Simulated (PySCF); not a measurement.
Gas-phase reaction: 2 C₂H₆ + O₂ = 2 HCHO (formaldehyde) + 2 CH₄

Method: PySCF energies plus ideal-gas RRHO corrections (1 bar). The comparison is the NASA 1993 polynomial table, which mixes measured and estimated data. † marks an energy on the PBE0/def2-TZVP geometry and frequencies; other levels use their own. CCSD(T) freezes the core. 6-31G* has spherical d functions here. Open shells (unrestricted): O₂ (multiplicity 3); the rest are closed-shell singlets. B3LYP is the form with VWN-RPA correlation. CCSD(T) isn't extrapolated to the basis-set limit; its ΔH°(298 K) is -184.8 kJ in def2-SVP and -194.8 kJ in def2-TZVPP. The harmonic model lacks anharmonicity and excited electronic states, which grow with temperature; levels with a mode under 35 cm⁻¹ are left out. Internal rotation in C₂H₆ is treated as a harmonic vibration of one conformer, which makes the entropy rough.

```json
[
 {"level": "table", "ΔH°(298 K), kJ": "-198.7", "minus table": "-", "ΔG°(800 K), kJ": "-315.5"},
 {"level": "B3LYP/6-31G*", "ΔH°(298 K), kJ": "-168.4", "minus table": "30.3", "ΔG°(800 K), kJ": "-287.8"},
 {"level": "B3LYP/def2-TZVP†", "ΔH°(298 K), kJ": "-192.7", "minus table": "6.0", "ΔG°(800 K), kJ": "-312.0"},
 {"level": "CCSD(T)/def2-SVP†", "ΔH°(298 K), kJ": "-184.8", "minus table": "13.9", "ΔG°(800 K), kJ": "-304.1"},
 {"level": "CCSD(T)/def2-TZVPP†", "ΔH°(298 K), kJ": "-194.8", "minus table": "3.9", "ΔG°(800 K), kJ": "-314.1"},
 {"level": "HF/6-31G*", "ΔH°(298 K), kJ": "-146.9", "minus table": "51.8", "ΔG°(800 K), kJ": "-267.5"},
 {"level": "HF/def2-TZVP†", "ΔH°(298 K), kJ": "-163.5", "minus table": "35.2", "ΔG°(800 K), kJ": "-282.8"},
 {"level": "PBE0/def2-QZVP†", "ΔH°(298 K), kJ": "-153.5", "minus table": "45.2", "ΔG°(800 K), kJ": "-272.8"},
 {"level": "PBE0/def2-TZVP", "ΔH°(298 K), kJ": "-149.4", "minus table": "49.3", "ΔG°(800 K), kJ": "-268.7"},
 {"level": "ωB97M-V/def2-TZVP†", "ΔH°(298 K), kJ": "-184.1", "minus table": "14.6", "ΔG°(800 K), kJ": "-303.4"},
 {"level": "ωB97X-V/def2-TZVP†", "ΔH°(298 K), kJ": "-160.3", "minus table": "38.4", "ΔG°(800 K), kJ": "-279.6"}
]
```
